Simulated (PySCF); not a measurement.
Gas-phase reaction: 2 SnH3Cl + 2 Cl + 2 SnO = 4 SnHCl + H2O2

Energies from PySCF, thermal terms from the rigid-rotor harmonic-oscillator model, ideal gas at 1 bar. S°(298 K) at PBE0/def2-TZVP differs from the NASA 1993 table for H2O2 (-8 J/mol/K); whether the harmonic model or the table's entry is off was not settled. † marks an energy on the PBE0/def2-TZVP geometry and frequencies; other levels use their own. MP2 freezes the core. Open shells (unrestricted): Cl (multiplicity 2, electronic degeneracy 6); the rest are closed-shell singlets. Spin-orbit splitting is ignored; it lowers the true energy and changes the entropy of Cl. Sn: scalar-relativistic def2 core potential, no spin-orbit coupling. No R ln 2 is added for the mirror-image form of H2O2. SnH3Cl, SnHCl: computed as isolated molecules; such fragments, hydroxides, amides, oligomers or adducts are transient or little studied in the gas. MP2 isn't extrapolated to the basis-set limit; its ΔH°(298 K) is -183.7 kJ in def2-SVP and -236.6 kJ in def2-TZVPP. The harmonic model lacks anharmonicity and excited electronic states, which grow with temperature; levels with a mode under 35 cm⁻¹ are left out. Internal rotation in H2O2 is treated as a harmonic vibration of one conformer, which makes the entropy rough.

```csv
level,"ΔE electronic, kJ","ΔH°(298 K), kJ","ΔS°(298 K), J/K","ΔG°(1800 K), kJ"
MP2/def2-SVP†,-196,-184,-30,-102
MP2/def2-TZVPP†,-248,-237,-30,-155
PBE/def2-SVP,-396,-385,-29,-305
PBE0/def2-QZVP†,-380,-369,-30,-287
LDA/def2-TZVP†,-423,-411,-30,-329
```
ΔH° is lowest at LDA/def2-TZVP† and highest at MP2/def2-SVP†. No reference value is set beside these.
